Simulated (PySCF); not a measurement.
Gas-phase reaction: 3 ZrCl4.H2O + O3 = 3 ZrCl2(OH)2 + 3 Cl2

Computed with PySCF (xtb for GFN2) and rigid-rotor harmonic-oscillator thermochemistry at 1 bar. † marks an energy on the PBE0/def2-TZVP geometry and frequencies; other levels use their own. MP2 and CCSD(T) freeze the core. All species are closed-shell singlets. Zr: scalar-relativistic def2 core potential, no spin-orbit coupling. Adducts (ZrCl4.H2O) have no counterpoise correction, and HF, PBE, BLYP, B3LYP and PBE0 lack dispersion. ZrCl4.H2O, ZrCl2(OH)2: computed as isolated molecules; such fragments, hydroxides, amides, oligomers or adducts are transient or little studied in the gas. MP2 isn't extrapolated to the basis-set limit; its ΔH°(298 K) is 103.8 kJ in def2-SVP and 38.0 kJ in def2-TZVPP. CCSD(T) isn't extrapolated to the basis-set limit. The harmonic model lacks anharmonicity and excited electronic states, which grow with temperature; levels with a mode under 35 cm⁻¹ are left out. Strong static correlation: O3. Soft modes under 120 cm⁻¹ make the harmonic entropy rough for ZrCl4.H2O, ZrCl2(OH)2. Warning, large T1 diagnostic: O3 (CCSD(T)/def2-SVP†).

ΔH° and ΔS° at 298 K: BLYP/def2-TZVP† -89 kJ, 278 J/K; CCSD(T)/def2-SVP† 63 kJ, 278 J/K; GFN2-xTB 236 kJ, 305 J/K; HF/def2-TZVP† -211 kJ, 278 J/K; M06-2X/def2-TZVP† -71 kJ, 278 J/K; MP2/def2-SVP† 104 kJ, 278 J/K.

Question: With the heat capacities included, give log10 K (1 bar) at 600, 1000, 1600, 1800, 2500 K from BLYP/def2-TZVP†, CCSD(T)/def2-SVP†, GFN2-xTB, HF/def2-TZVP†, M06-2X/def2-TZVP†, MP2/def2-SVP†.

Answer: 
| T (K) | BLYP/def2-TZVP† | CCSD(T)/def2-SVP† | GFN2-xTB | HF/def2-TZVP† | M06-2X/def2-TZVP† | MP2/def2-SVP† |
|---|---|---|---|---|---|---|
| 600 | 22.4 | 9.1 | -4.6 | 32.9 | 20.8 | 5.5 |
| 1000 | 19.3 | 11.3 | 3.6 | 25.6 | 18.3 | 9.2 |
| 1600 | 17.4 | 12.4 | 8.1 | 21.4 | 16.8 | 11.1 |
| 1800 | 17.0 | 12.6 | 8.9 | 20.6 | 16.5 | 11.4 |
| 2500 | 16.1 | 13.0 | 10.7 | 18.7 | 15.8 | 12.1 |
